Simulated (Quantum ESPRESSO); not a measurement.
```
LiRb2F6Sb
1.0
    0.00000     4.37836     4.37836
    4.37836     0.00000     4.37836
    4.37836     4.37836     0.00000
Rb Li Sb F
2 1 1 6
Cartesian
  6.56754   6.56754   6.56754
  2.18918   2.18918   2.18918
  4.37836   4.37836   4.37836
  0.00000   0.00000   0.00000
  2.21659   4.37836   4.37836
  6.54013   4.37836   4.37836
  4.37836   2.21659   4.37836
  4.37836   6.54013   4.37836
  4.37836   4.37836   2.21659
  4.37836   4.37836   6.54013
```
The geometry is a computed Materials Project entry, not a measured one. It is Rb2LiSbF6 in Fm-3m; whether this form has been observed was not checked. Stability against distortions was not tested.

With PBE (a modified build of Quantum ESPRESSO; gradients by PAW reconstruction on its ground state; JTH PAW datasets, 22.5 Ha):

```
quantity        PBE
------------  -----
Vzz F (a.u.)  0.635
```

Cores are frozen. Against all-electron runs on small test molecules, this scheme's |Vzz| missed by −6 to +4 % (−29 % in KF) on F.

What does the LDA, on its own JTH datasets and the same geometry, give?


```
quantity        LDA  LDA − PBE
------------  -----  ---------
Vzz F (a.u.)  0.623     -0.012
```

As single numbers, gradients under 0.02 a.u. lie near what cutoff and mesh leave (some 0.003 a.u. in our sweeps).
